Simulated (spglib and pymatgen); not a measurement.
Simulated powder pattern, Cu Kα, λ = 1.54184 Å (kinematic, ideal powder, no thermal factors, no anomalous dispersion; the 14 strongest lines at most, above 1 %, up to 2θ = 90°):

| 2θ (°) | I/Imax (%) |
|---|---|
| 22.00 | 40 |
| 25.21 | 80 |
| 29.70 | 100 |
| 31.37 | 45 |
| 31.44 | 32 |
| 37.32 | 31 |
| 40.03 | 20 |
| 41.80 | 18 |
| 46.14 | 13 |
| 49.44 | 26 |
| 49.58 | 27 |
| 51.72 | 21 |
| 51.77 | 15 |
| 53.22 | 14 |

Question: To which candidate does the pattern belong?
A. CsHO, Cmc2₁ (No. 36), a = 4.3223 Å, b = 11.3827 Å, c = 4.5043 Å, α = β = γ = 90.00°
B. Cs3IO, P6₃/mmc (No. 194), a = b = 8.1154 Å, c = 7.2073 Å, α = β = 90.00°, γ = 120.00°
C. Cs4IrO4, C2/m (No. 12), a = 10.4311 Å, b = 6.7422 Å, c = 6.7249 Å, α = γ = 90.00°, β = 108.68°
D. CaH2O2, P-3m1 (No. 164), a = b = 3.5793 Å, c = 4.8214 Å, α = β = 90.00°, γ = 120.00°

Answer: A, CsHO, Cmc2₁ (No. 36), a = 4.3223 Å, b = 11.3827 Å, c = 4.5043 Å, α = β = γ = 90.00°

Other candidates: CaH2O2, DFT-relaxed, Materials Project mp-23879; Cs3IO, DFT-relaxed, Materials Project mp-1206444; Cs4IrO4, DFT-relaxed, Materials Project mp-561672.

Coordinates from mp-625136 of the Materials Project (computed, not measured). By spglib and pymatgen, symprec 0.01 Å.
